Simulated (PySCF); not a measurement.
Gas-phase reaction: AlI₃ + 2 Al → 3 AlI

Computed with PySCF (xtb for GFN2) and rigid-rotor harmonic-oscillator thermochemistry at 1 bar. The comparison is the NASA 1993 polynomial table, which mixes measured and estimated data. † marks an energy on the PBE0/def2-TZVP geometry and frequencies; other levels use their own. Open shells (unrestricted): Al (multiplicity 2); the rest are closed-shell singlets. GFN2 has no spin-polarisation term. Spin-orbit splitting is ignored; it lowers the true energy and changes the entropy of Al. I: scalar-relativistic def2 core potential, no spin-orbit coupling. The table's entry may be an old estimate for AlI₃, AlI (not checked at source).

GFN2-xTB gives ΔH°(298 K) = -320.5 kJ.

**Question.** What does r2SCAN/def2-TZVP† give, and where does the table lie?

**Answer.** r2SCAN/def2-TZVP†: -205.8 kJ. Table: -262.2 kJ.
